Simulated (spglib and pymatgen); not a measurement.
Sm$_{5}$Ge$_{3}$C in P6₃/mcm

```cif
data_C2Ge6Sm10
_chemical_formula_sum 'Sm10 Ge6 C2'
_space_group_name_H-M_alt 'P63/mcm'
_space_group_IT_number 193
_space_group_name_Hall '-P 6c 2'
_cell_length_a 8.73606
_cell_length_b 8.73606
_cell_length_c 6.64862
_cell_angle_alpha 90.000
_cell_angle_beta 90.000
_cell_angle_gamma 120.000
loop_
_atom_site_label
_atom_site_type_symbol
_atom_site_symmetry_multiplicity
_atom_site_Wyckoff_symbol
_atom_site_fract_x
_atom_site_fract_y
_atom_site_fract_z
_atom_site_occupancy
Sm1 Sm 4 d 0.33333 0.66667 0.00000 1
Sm2 Sm 6 g 0.22239 0.22239 0.25000 1
Ge1 Ge 6 g 0.59306 0.59306 0.25000 1
C1 C 2 b 0.00000 0.00000 0.00000 1
```

Question: How many optical modes are there at Γ, of which symmetry, and which show in IR and Raman spectra?

Answer: Point group 6/mmm, 18 atoms in the primitive cell, 54 modes. Γ = 2A1g + 3A2g + B1g + 2B2g + 3E1g + 5E2g + 4A2u + 4B1u + 2B2u + 6E1u + 4E2u. Acoustic: A2u + E1u. IR active: 3A2u + 5E1u. Raman active: 2A1g + 3E1g + 5E2g. Silent: 3A2g + B1g + 2B2g + 4B1u + 2B2u + 4E2u. (Labels as in phonopy's character tables, standard setting.)

Question: Which tensor components does the point group allow?

Answer: 
| Item | Value |
|---|---|
| Point group | 6/mmm |
| Centre of inversion | yes |
| Chiral (Sohncke) group | no |
| Spontaneous polarisation | forbidden |
| Dielectric tensor | 2 independent; non-zero ε11, ε22, ε33 |
| Piezoelectric tensor | all zero |
| Elastic tensor | 5 independent; non-zero C11, C12, C13, C22, C23, C33, C44, C55, C66 |

(Cartesian frame: a along x, b in the xy plane; Voigt indices.)

Structure: Materials Project mp-1188536, relaxed with DFT. Analysis: spglib and pymatgen, 0.01 Å.
